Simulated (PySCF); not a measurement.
Gas-phase reaction: SO2 + 2 F2 → SOF2 + F2O

Computed with PySCF (xtb for GFN2) and rigid-rotor harmonic-oscillator thermochemistry at 1 bar. Table values come from the NASA 1993 polynomials. After a fit of one offset per element over all species, the range-separated, M06-2X, PBE0/def2-QZVP and CCSD(T)/def2-TZVPP enthalpies, where run, lie to one side of the table for SOF2 (-46 kJ/mol): a fault of the table's entry, another state or a shared error of the levels is possible; this was not checked at source. † marks an energy on the PBE0/def2-TZVP geometry and frequencies; other levels use their own. 6-31G* has spherical d functions here. All species are closed-shell singlets. For this reaction the table lies outside the span of B3LYP, CCSD(T), M06-2X, MP2, PBE0, r2SCAN, ωB97M-V, ωB97X-V in their largest bases here; which side is off was not settled. The harmonic model lacks anharmonicity and excited electronic states, which grow with temperature; levels with a mode under 35 cm⁻¹ are left out. The table's entry may be an old estimate for SOF2, F2O (not checked at source).

```tsv
level	ΔH°(298 K), kJ	minus table	ΔG°(1400 K), kJ
table	-222.6	-	-48.3
GFN2-xTB	-330.0	-107.4	-165.4
HF/6-31G*	-293.8	-71.2	-116.6
PBE/def2-TZVP†	-296.3	-73.7	-124.1
r2SCAN/def2-TZVP†	-309.2	-86.6	-136.9
LDA/def2-TZVP†	-357.4	-134.8	-185.2
ωB97X-V/def2-TZVP†	-303.2	-80.6	-130.9
```
